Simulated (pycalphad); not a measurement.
Source of the numbers: pycalphad with the COST 507 light-alloy database (1999); pressure 1 atm. The database dates from 1999; later assessments differ in places, in temperatures and in the compounds included. Kinetics are ignored, which matters at the lower temperatures.

Molar enthalpy of Y-1.88Cu (at.%) in equilibrium (SER reference):

| T (°C) | H (kJ/mol) | phases |
|---|---|---|
| 1677 | 69.61 | liquid |
| 1602 | 66.40 | liquid |
| 1527 | 63.18 | liquid |
| 1452 | 50.87 | hcp + liquid |
| 1377 | 43.66 | hcp + liquid |
| 1302 | 40.06 | hcp + liquid |
| 1227 | 37.09 | hcp + liquid |
| 1152 | 34.31 | hcp + liquid |
| 1077 | 31.63 | hcp + liquid |
| 1002 | 29.02 | hcp + liquid |
| 927 | 26.47 | hcp + liquid |
| 852 | 23.98 | hcp + liquid |
| 777 | 21.03 | hcp + CUY |
| 702 | 18.66 | hcp + CUY |
| 627 | 16.34 | hcp + CUY |
| 552 | 14.05 | hcp + CUY |
| 477 | 11.81 | hcp + CUY |
| 402 | 9.61 | hcp + CUY |
| 327 | 7.45 | hcp + CUY |
| 252 | 5.33 | hcp + CUY |

Cooling from 1527 °C to 777 °C, across the freezing range, releases 42.2 kJ/mol, or 477 J/g. The slope is 43 J/(mol K) in the liquid and 32 J/(mol K) just below the solidus, where it includes any heat of precipitation. Liquidus 1485 °C, solidus 797 °C. Changes were sought between steps of 75 K, so a narrower field can be missed.

Database names, with the compositions (at.%) that they take in these runs: CUY: Y 50 Cu 50.
